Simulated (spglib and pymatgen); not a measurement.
# Tb4Sb6Rh7: a form to analyse

The cell below is in an arbitrary setting: basis, origin, orientation and order of atoms are not standard.

```xyz
17
Lattice="7.6315 9.0900 3.5200 -2.4057 11.7039 -3.2388 -5.4925 5.0820 -1.2156" Properties=species:S:1:pos:R:3 pbc="T T T"
Rh    -0.0194    14.8594    -1.5663
Rh    -0.7245     6.7350    -0.8269
Rh     1.1834     9.0075     0.0531
Rh     3.6927     8.3540     1.7428
Rh     1.8884    17.1319    -0.6863
Rh     2.8543    13.1675     2.0150
Rh    -0.1231     3.8090    -0.0172
Sb     3.2086    19.2989     0.2490
Sb    -1.9922    13.1041    -2.1498
Sb     5.5868    13.6580     1.7578
Sb     2.3900    14.4905    -0.3949
Sb    -1.2260     9.3764    -1.1183
Sb     3.1562    10.7628     0.6367
Tb     4.3977    16.4784     1.0034
Tb     0.5820    11.9334    -0.7566
Tb     5.6005    10.6265     2.6228
Tb     1.7848     6.0815     0.8628
```

Task: What is the symmetry of this crystal? Give space group, standard cell and sites.

Result: Cubic, point group m-3m, Pearson symbol cI34; the primitive cell holds 17 atoms. Sites, in one of the equivalent choices of origin:

Space group Im-3m (No. 229); a = 8.754 Å, b = 8.754 Å, c = 8.754 Å, α = 90.00°, β = 90.00°, γ = 90.00°

```tsv
atom	site	symmetry	x	y	z
Tb	8c	.-3m	0.2500	0.2500	0.2500
Sb	12e	4m.m	0.0000	0.0000	0.3185
Rh	2a	m-3m	0.0000	0.0000	0.0000
Rh	12d	-4m.2	0.0000	0.2500	0.5000
```

The structure is the DFT-relaxed one (GGA, GGA+U or r2SCAN) of Materials Project entry mp-1105882. Analysis: spglib and pymatgen, 0.01 Å.
